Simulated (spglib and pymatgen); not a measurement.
## Zr5Al3: one structure

A powder of Zr5Al3 is tetragonal.

Simulated powder pattern, Cu Kα, λ = 1.54184 Å (kinematic, ideal powder, no thermal factors, no anomalous dispersion; the 18 strongest lines at most, above 1 %, up to 2θ = 90°):

| 2θ (°) | I/Imax (%) |
|---|---|
| 24.41 | 25 |
| 25.34 | 29 |
| 32.22 | 12 |
| 33.40 | 22 |
| 33.53 | 77 |
| 36.14 | 58 |
| 37.21 | 33 |
| 37.33 | 100 |
| 40.72 | 49 |
| 52.04 | 13 |
| 54.22 | 12 |
| 58.28 | 15 |
| 58.74 | 23 |
| 59.78 | 14 |
| 60.76 | 17 |
| 62.30 | 22 |
| 70.46 | 13 |
| 75.15 | 15 |

Assign Miller indices and find the cell.

Centring I, a = 11.1142 Å, b = 11.1142 Å, c = 5.3659 Å, α = 90.00°, β = 90.00°, γ = 90.00°. Lines: 24.41° (211), 25.34° (310), 32.22° (400), 33.40° (002), 33.53° (321), 36.14° (420), 37.21° (202), 37.33° (411), 40.72° (222), 52.04° (620), 54.22° (512), 58.28° (631), 58.74° (710)+(550), 59.78° (323), 60.76° (602), 62.30° (413), 70.46° (642), 75.15° (831). The structure behind the pattern has space group I4/mcm (No. 140); the lines alone need not fix it.

Structure: Materials Project mp-16724, relaxed with DFT. Analysis: spglib and pymatgen, 0.01 Å.
